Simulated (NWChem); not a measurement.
# CH₃CuFO, doublet; SMILES C[O][Cu][F]

```xyz
7

Cu     0.0844    -0.4484     0.0000
F     -0.2035    -2.1575     0.0000
O      0.4432     1.2646     0.0000
C     -0.3804     2.3726     0.0000
H     -1.0458     2.3828     0.8862
H      0.2115     3.3043     0.0000
H     -1.0458     2.3828    -0.8862
```
Atoms are numbered in this order, from 1.

Results from NWChem. Spin-unrestricted. Coordinates come from a PBE0/def2-SVP, spin-unrestricted optimisation. No frequency run checked for a minimum. The spin multiplicity was typed, not searched, and may not be the lowest. No stability test was run on the SCF state.

For level B3LYP/def2-SVPD:

highest occupied level (eV): -8.04
dipole (D): 4.21

Question: What are these values for level B3LYP/def2-SVP?

Answer: The highest occupied level (eV) is -7.60 and the dipole (D) comes out as 3.80.
